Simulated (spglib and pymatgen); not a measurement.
# MgTiF₆ structure problem

An unreduced description of a crystal follows.

```xyz
8
Lattice="-0.9622 5.1174 -0.3139 2.9257 -1.8699 3.8931 2.0168 0.0741 -4.9751" Properties=species:S:1:pos:R:3 pbc="T T T"
F      1.6980     2.2465    -0.3202
F      1.7472    -0.3542    -0.8062
F      3.9362     1.0989    -1.1563
F      3.3389    -0.6023     1.4768
F      2.6514     0.1200    -3.2523
F      2.6022     2.7207    -2.7663
Mg     0.6852     3.7050     0.5444
Ti     2.1747     1.1833    -1.7862
```

Question: What is the symmetry of this crystal? Give space group, standard cell and sites.

Answer: Trigonal, point group -3, Pearson symbol hR8; the primitive cell holds 8 atoms. Sites, in one of the equivalent choices of origin:

Space group R-3, hexagonal axes (No. 148); a = b = 5.2166 Å, c = 13.3335 Å, α = β = 90.00°, γ = 120.00°

```json
[
 {"atom": "Mg", "site": "3b", "symmetry": "-3.", "x": "0.0000", "y": "0.0000", "z": "0.5000"},
 {"atom": "Ti", "site": "3a", "symmetry": "-3.", "x": "0.0000", "y": "0.0000", "z": "0.0000"},
 {"atom": "F", "site": "18f", "symmetry": "1", "x": "0.0763", "y": "0.3235", "z": "0.0812"}
]
```

The structure is the DFT-relaxed one (GGA, GGA+U or r2SCAN) of Materials Project entry mp-1399447. By spglib and pymatgen, symprec 0.01 Å.
